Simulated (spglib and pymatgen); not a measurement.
Rb2O: a form to analyse

Space group P2₁/c (No. 14); a = 4.3709 Å, b = 6.5191 Å, c = 7.7283 Å, α = 90.00°, β = 122.53°, γ = 90.00°

| atom | site | symmetry | x | y | z |
|---|---|---|---|---|---|
| Rb | 4e | 1 | 0.2152 | 0.3508 | 0.2272 |
| O | 2d | -1 | 0.5000 | 0.0000 | 0.5000 |

Question: Treat the ions as point charges Rb +1, O -2: what are the Madelung potentials and the lattice sum per formula unit?

Answer: Ewald energy -24.35 eV per Rb2O (-2349 kJ/mol). Potentials: Rb (4e) -8.85 V, O (2d) 15.49 V (zero of potential: the cell average). This is the point-charge term alone, without repulsion, polarisation or covalency.

The structure is the DFT-relaxed one (GGA, GGA+U or r2SCAN) of Materials Project entry mp-755459. Worked out with spglib and pymatgen to 0.01 Å.
